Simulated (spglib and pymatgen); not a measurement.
## YP5 in P2₁/m

Space group P2₁/m (No. 11); a = 4.9686 Å, b = 9.4049 Å, c = 5.3591 Å, α = γ = 90.00°, β = 102.27°

```csv
atom,site,symmetry,x,y,z
Y,2e,m,0.0033,0.7500,0.3474
P,2e,m,0.7188,0.2500,0.1064
P,4f,1,0.3857,0.0920,0.0458
P,4f,1,0.2889,0.0289,0.4028
```

Expand the sites to the full conventional cell.

12 atoms, in fractional coordinates:

| atom | x | y | z |
|---|---|---|---|
| Y | 0.0033 | 0.7500 | 0.3474 |
| Y | 0.9967 | 0.2500 | 0.6526 |
| P | 0.2812 | 0.7500 | 0.8936 |
| P | 0.7188 | 0.2500 | 0.1064 |
| P | 0.3857 | 0.0920 | 0.0458 |
| P | 0.3857 | 0.4080 | 0.0458 |
| P | 0.6143 | 0.5920 | 0.9542 |
| P | 0.6143 | 0.9080 | 0.9542 |
| P | 0.2889 | 0.0289 | 0.4028 |
| P | 0.2889 | 0.4711 | 0.4028 |
| P | 0.7111 | 0.5289 | 0.5972 |
| P | 0.7111 | 0.9711 | 0.5972 |

Coordinates from mp-9854 of the Materials Project (computed, not measured). (spglib and pymatgen; tolerance 0.01 Å.)
